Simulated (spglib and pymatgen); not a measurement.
# AgAsS in Pnma

Space group Pnma (No. 62); a = 12.1203 Å, b = 3.9690 Å, c = 6.0832 Å, α = β = γ = 90.00°

```csv
atom,site,symmetry,x,y,z
Ag,4c,.m.,0.1685,0.7500,0.0659
As,4c,.m.,0.0112,0.7500,0.3647
S,4c,.m.,0.1558,0.2500,0.7974
```

### Question
List all atoms of the conventional cell.

### Answer
12 atoms, in fractional coordinates:

```json
[
 {"atom": "Ag", "x": "0.1685", "y": "0.7500", "z": "0.0659"},
 {"atom": "Ag", "x": "0.3315", "y": "0.2500", "z": "0.5659"},
 {"atom": "Ag", "x": "0.6685", "y": "0.7500", "z": "0.4341"},
 {"atom": "Ag", "x": "0.8315", "y": "0.2500", "z": "0.9341"},
 {"atom": "As", "x": "0.0112", "y": "0.7500", "z": "0.3647"},
 {"atom": "As", "x": "0.4888", "y": "0.2500", "z": "0.8647"},
 {"atom": "As", "x": "0.5112", "y": "0.7500", "z": "0.1353"},
 {"atom": "As", "x": "0.9888", "y": "0.2500", "z": "0.6353"},
 {"atom": "S", "x": "0.1558", "y": "0.2500", "z": "0.7974"},
 {"atom": "S", "x": "0.3442", "y": "0.7500", "z": "0.2974"},
 {"atom": "S", "x": "0.6558", "y": "0.2500", "z": "0.7026"},
 {"atom": "S", "x": "0.8442", "y": "0.7500", "z": "0.2026"}
]
```

The structure is the DFT-relaxed one (GGA, GGA+U or r2SCAN) of Materials Project entry mp-984714. (spglib and pymatgen; tolerance 0.01 Å.)
